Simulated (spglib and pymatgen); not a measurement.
## Y₃Pt in Pnma

```cif
data_Pt4Y12
_chemical_formula_sum 'Y12 Pt4'
_space_group_name_H-M_alt 'Pnma'
_space_group_IT_number 62
_space_group_name_Hall '-P 2ac 2n'
_cell_length_a 7.08438
_cell_length_b 9.75717
_cell_length_c 6.49194
_cell_angle_alpha 90.000
_cell_angle_beta 90.000
_cell_angle_gamma 90.000
loop_
_atom_site_label
_atom_site_type_symbol
_atom_site_symmetry_multiplicity
_atom_site_Wyckoff_symbol
_atom_site_fract_x
_atom_site_fract_y
_atom_site_fract_z
_atom_site_occupancy
Y1 Y 4 c 0.03054 0.25000 0.13822 1
Y2 Y 8 d 0.17350 0.06374 0.68000 1
Pt1 Pt 4 c 0.11684 0.75000 0.44767 1
```

Task: What layers does a cut along (011) meet, and what is the surface unit cell?

Result: Surface mesh 7.084 Å × 11.720 Å, angle 90.0°, area 83.03 Å². The stacking repeats (up to a lateral shift) every 5.405 Å. Layers (atoms within 0.1 Å grouped), per mesh:

```tsv
layer	height (Å)	atoms	gap to next (Å)
1	0.00	Y2	0.44
2	0.44	Pt2	0.32
3	0.76	Y2	0.71
4	1.47	Y2	1.21
5	2.68	Y2	0.71
6	3.39	Y2	0.32
7	3.71	Pt2	0.44
8	4.15	Y2	1.26
```

Structure: Materials Project mp-7343, relaxed with DFT. By spglib and pymatgen, symprec 0.01 Å.
